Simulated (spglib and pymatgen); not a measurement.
```
CsCu4S3
1.0
    3.96938     0.00000     0.00000
    0.00000     3.96938     0.00000
    0.00000     0.00000     9.68939
Cs Cu S
1 4 3
Direct
  0.00000   0.00000   0.50000
  0.50000   0.00000   0.14930
  0.50000   0.00000   0.85070
  0.00000   0.50000   0.14930
  0.00000   0.50000   0.85070
  0.50000   0.50000   0.72895
  0.50000   0.50000   0.27105
  0.00000   0.00000   0.00000
```

Q: Compute the reciprocal basis b1, b2, b3 (a_i·b_j = 2π δ_ij).

A: rows in 1/Å:
```
1.5829  0.0000  0.0000
0.0000  1.5829  0.0000
0.0000  0.0000  0.6485
```

Zone volume 1.625 Å⁻³.

Q: How many irreducible k-points remain of a Γ-centred 12×12×6 mesh, with time reversal?

A: 112 of 864.

Structure: Materials Project mp-7785, relaxed with DFT. (spglib and pymatgen; tolerance 0.01 Å.)
